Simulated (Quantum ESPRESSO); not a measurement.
Input and output of a self-consistent single point for Al₃Sc (P4mm, 4 atoms in the cell) (Quantum ESPRESSO).

Computed with PBE, PseudoDojo standard norm-conserving (PBE) pseudopotentials (plane waves; Quantum ESPRESSO).

The change in words: lattice scaled by 0.98; degauss: 0.0073499 Ry → 0.0036749 Ry. Reference geometry:
```
CELL_PARAMETERS angstrom
      4.08770     0.00000     0.00000
      0.00000     4.08770     0.00000
      0.00000     0.00000     4.08770
ATOMIC_POSITIONS crystal
  Sc 0.00000 0.00000 0.01223
  Al 0.00000 0.50000 0.50000
  Al 0.50000 0.00000 0.50000
  Al 0.50000 0.50000 0.00000
```

Reference input (self-consistent single point, DFT, PBE, plane waves, PseudoDojo standard norm-conserving (PBE) pseudopotentials): ecutwfc = 80 Ry; occupations = smearing; smearing = fermi-dirac; degauss = 0.0073499 Ry; potentials = {Sc: Sc.upf, Al: Al.upf}; K_POINTS = automatic 5 5 5 0 0 0; conv_thr = 1e-10 Ry. This run's input differs from it in these lines:

```diff
@@ -10,4 +10,4 @@
   ibrav = 6
-  A = 4.0877000000
-  C = 4.0877000000
+  A = 4.0059460000
+  C = 4.0059460000
   nat = 4
@@ -17,3 +17,3 @@
   smearing = 'fermi-dirac'
-  degauss = 0.0073499
+  degauss = 0.0036749
 /
```

Log, with long lists cut:

```
     Self-consistent Calculation

     iteration #  1     ecut=    80.00 Ry     beta= 0.70

     Threshold (ethr) on eigenvalues was too large:
     Diagonalizing with lowered threshold

     total energy              =    -110.81084359 Ry
     estimated scf accuracy    <       0.04051871 Ry

     iteration #  2     ecut=    80.00 Ry     beta= 0.70

     total energy              =    -110.81365405 Ry
     estimated scf accuracy    <       0.03251112 Ry

     iteration #  3     ecut=    80.00 Ry     beta= 0.70

     total energy              =    -110.82108409 Ry
     estimated scf accuracy    <       0.00080973 Ry

   [... 8 blocks of this kind left out ...]

     iteration # 12     ecut=    80.00 Ry     beta= 0.70

     total energy              =    -110.82147723 Ry
     estimated scf accuracy    <          3.4E-10 Ry

     iteration # 13     ecut=    80.00 Ry     beta= 0.70
     End of self-consistent calculation

     the Fermi energy is    10.0348 ev

!    total energy              =    -110.82147723 Ry
     estimated scf accuracy    <          5.1E-11 Ry
     smearing contrib. (-TS)   =      -0.00100160 Ry
     internal energy E=F+TS    =    -110.82047562 Ry

     convergence has been achieved in  13 iterations

     Forces acting on atoms (cartesian axes, Ry/au):

     atom    1 type  1   force =     0.00000000    0.00000000   -0.02227456
     atom    2 type  2   force =     0.00000000    0.00000000    0.01037379
     atom    3 type  2   force =     0.00000000    0.00000000    0.01037379
     atom    4 type  2   force =     0.00000000    0.00000000    0.00152698

     Total force =     0.026716     Total SCF correction =     0.000002

          total   stress  (Ry/bohr**3)                   (kbar)     P=       71.99
   0.00048981   0.00000000   0.00000000           72.05        0.00        0.00
   0.00000000   0.00048981   0.00000000            0.00       72.05        0.00
   0.00000000   0.00000000   0.00048843            0.00        0.00       71.85

   JOB DONE.
```

The run converged in 13 iterations. Against the reference run the free energy goes up by 28.8 meV/atom, the pressure goes from 1.01 to 7.20 GPa and the largest force goes from 0.493 to 0.573 eV/Å.

The starting cell has typed, rounded lattice constants, without a prior relaxation at this level. Its lattice was rescaled by up to half a per cent. One atom was moved a little off its site on purpose. For this run, on top of that: lattice scaled by 0.98. With a pressure of about 7 GPa the cell is away from its equilibrium volume at this level.
